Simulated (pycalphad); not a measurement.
Computed with pycalphad from the COST 507 light-alloy database (1999), at 1 atm. These are 1990s assessments: newer ones move some temperatures and phases. Diffusion is slow at the low end, where real alloys seldom reach equilibrium.

Molar enthalpy of Zr-62.6V (at.%) in equilibrium (SER reference):

```
T (K)  H (kJ/mol)        phases
-----  ----------  ------------
2400        87.97        liquid
2300        83.43        liquid
2200        78.88        liquid
2100        74.39        liquid
2000        70.05        liquid
1900        65.87        liquid
1800        61.84        liquid
1700        56.33  liquid + bcc
1600        50.86  liquid + bcc
1500        35.70    V2ZR + bcc
1400        32.18    V2ZR + bcc
1300        28.76    V2ZR + bcc
1200        25.45    V2ZR + bcc
1100        22.24    V2ZR + bcc
1000        18.81    V2ZR + hcp
900         15.72    V2ZR + hcp
800         12.73    V2ZR + hcp
700          9.81    V2ZR + hcp
600          6.97    V2ZR + hcp
500          4.21    V2ZR + hcp
```

Cooling from 1800 K to 1500 K, across the freezing range, releases 26.1 kJ/mol, or 396 J/g. The slope is 40 J/(mol K) in the liquid and 35 J/(mol K) just below the solidus, where it includes any heat of precipitation. Liquidus 1757 K, solidus 1510 K. Changes were sought between steps of 100 K, so a narrower field can be missed.

Database names, with the compositions (at.%) that they take in these runs: V2ZR: V 67 Zr 33.
